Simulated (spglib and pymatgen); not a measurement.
Space group C2/c (No. 15); a = 14.881 Å, b = 6.816 Å, c = 10.429 Å, α = γ = 90.00°, β = 121.91°

```csv
atom,site,symmetry,x,y,z
Dy,8f,1,0.4651,0.2576,0.0360
Dy,8f,1,0.1371,0.1303,0.3367
Ge,8f,1,0.3150,0.0954,0.1910
O,8f,1,0.2956,0.0725,0.5517
O,8f,1,0.0838,0.5027,0.1349
O,8f,1,0.1959,0.1546,0.1748
O,8f,1,0.0173,0.0987,0.3982
O,8f,1,0.3840,0.2992,0.1784
```

Primitive lattice vectors (Å):
```
 7.4405  -3.4080   0.0000
 7.4405   3.4080   0.0000
-5.5129   0.0000   8.8528
```

Problem. Give the reciprocal lattice vectors (with 2π) and the volume of the Brillouin zone.

Solution. rows in 1/Å:
```
 0.4222  -0.9218   0.2629
 0.4222   0.9218   0.2629
 0.0000   0.0000   0.7097
```

Zone volume 0.5525 Å⁻³.

Problem. Reduce the Γ-centred 7×7×5 Monkhorst–Pack mesh by symmetry and time reversal: how many points are left?

Solution. 72 of 245.

Structure: Materials Project mp-28351, relaxed with DFT. Analysis: spglib and pymatgen, 0.01 Å.
